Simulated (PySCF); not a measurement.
dichlorodifluoromethane cation (CCl₂F₂), SMILES ClC(Cl)(F)F (connectivity only; charge and spin as stated), charge +1, multiplicity 2. Atoms are numbered in the order given.

```xyz
5

F      0.0000     1.0731    -1.2319
C      0.0000     0.0000    -0.5276
F      0.0000    -1.0731    -1.2319
Cl    -1.3162     0.0000     0.7453
Cl     1.3162     0.0000     0.7453
```
Charge +1, spin multiplicity 2.

Geometry: B3LYP-D3(BJ)/def2-SVP. The spin state was assumed, not searched.

All values below come from PySCF with B3LYP-D3(BJ)/def2-SVP.

Frequencies are harmonic and unscaled.

```
mode  ν (cm⁻¹)  IR (km/mol)  moving atoms (share of kinetic energy)
----  --------  -----------  --------------------------------------
1          249          0.8                         Cl 76 %, F 19 %
2          275          0.0                         F 74 %, Cl 26 %
3          345          0.2                         Cl 67 %, F 26 %
4          408          2.3                 F 69 %, C 17 %, Cl 14 %
5          439          0.7                         Cl 58 %, F 41 %
6          637         19.8                          C 82 %, F 17 %
7          681         46.1                          F 68 %, C 25 %
8         1213        417.0                          C 60 %, F 40 %
9         1404        277.9                          C 71 %, F 29 %
```
